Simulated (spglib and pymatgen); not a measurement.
A powder of Hf₂Al₃Au is trigonal.

Simulated powder pattern, Co Kα, λ = 1.79026 Å (kinematic, ideal powder, no thermal factors, no anomalous dispersion; the 18 strongest lines at most, above 1 %, up to 2θ = 90°):

| 2θ (°) | I/Imax (%) |
|---|---|
| 24.35 | 50 |
| 27.84 | 27 |
| 39.53 | 100 |
| 40.04 | 12 |
| 46.75 | 4.4 |
| 46.97 | 99 |
| 47.42 | 53 |
| 49.04 | 16 |
| 49.90 | 4.0 |
| 63.39 | 14 |
| 64.73 | 5.8 |
| 71.70 | 19 |
| 72.05 | 4.7 |
| 73.08 | 18 |
| 77.00 | 25 |
| 77.34 | 27 |
| 85.11 | 18 |
| 86.42 | 18 |

Problem. Index the lines and give the lattice centring and cell parameters.

Solution. Centring R, a = b = 5.294 Å, c = 12.732 Å, α = β = 90.00°, γ = 120.00°. Lines: 24.35° (0003), 27.84° (0 1 -1 2), 39.53° (1 1 -2 0), 40.04° (1 0 -1 4), 46.75° (0 2 -2 1), 46.97° (1 1 -2 3), 47.42° (0 1 -1 5), 49.04° (2 0 -2 2), 49.90° (0006), 63.39° (2 0 -2 5), 64.73° (1 2 -3 2), 71.70° (3 0 -3 0), 72.05° (2 1 -3 4), 73.08° (0 1 -1 8), 77.00° (3 0 -3 3)+(0 3 -3 3), 77.34° (1 2 -3 5), 85.11° (2 2 -4 0), 86.42° (2 0 -2 8). The structure behind the pattern has space group R-3m, hexagonal axes (No. 166); the lines alone need not fix it.

Structure: Materials Project mp-1224327, relaxed with DFT. By spglib and pymatgen, symprec 0.01 Å.
